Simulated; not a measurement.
Relaxation of the atoms of NaAlSi4 (P1, 6 atoms in the cell) at several settings

```xyz
6
Lattice="4.3336 0.0000 0.0000 0.0000 4.3336 0.0000 0.0000 0.0000 5.9956" Properties=species:S:1:pos:R:3 pbc="T T T"
Na    -0.0673     0.0599     2.0191
Al     2.1707     2.1478     4.1042
Si     2.2267    -0.0228     5.9070
Si     0.0460     2.1858     5.9703
Si     2.1890     2.0356     1.2794
Si    -0.0648     0.0941     4.7025
```

Base: PBEsol, default PAW files made with PBE. Its settings: basis.ecutwfc = 420 eV; kpoints.mp_grid.grid = 8 8 6; hamiltonian.xc = pbesol; hamiltonian.pseudopotentials = {kind: paw} (the program's default PAW files); scf.occupations.method = methfessel_paxton; scf.occupations.width = 0.1 eV. Starting volume 18.77 Å³ per atom.

Each line gives the change from the base single point and the result:

- atoms moved at random; relax: default → atoms; relax.f_tol: default → 0.03 eV/Å: pressure -1.04 GPa; largest force (vector length) 0.039 eV/Å; relaxation steps 4; free energy against the base single point -24.0 meV/atom.
- atoms moved at random; relax: default → atoms; relax.f_tol: default → 0.1 eV/Å: pressure -1.04 GPa; largest force (vector length) 0.039 eV/Å; relaxation steps 3; free energy against the base single point -24.0 meV/atom.
- atoms moved at random; relax: default → atoms; relax.f_tol: default → 0.005 eV/Å: pressure -1.06 GPa; largest force (vector length) 0.004 eV/Å; relaxation steps 6; free energy against the base single point -24.3 meV/atom.

The starting cell comes from a database of computed structures (which also holds hypothetical and non-ambient phases and stackings), without a prior relaxation at this level. Its atoms were displaced at random from the sites of space group no. 99. The program's pressure includes its estimate of the finite-basis (Pulay) stress.

Keys are those of the program.
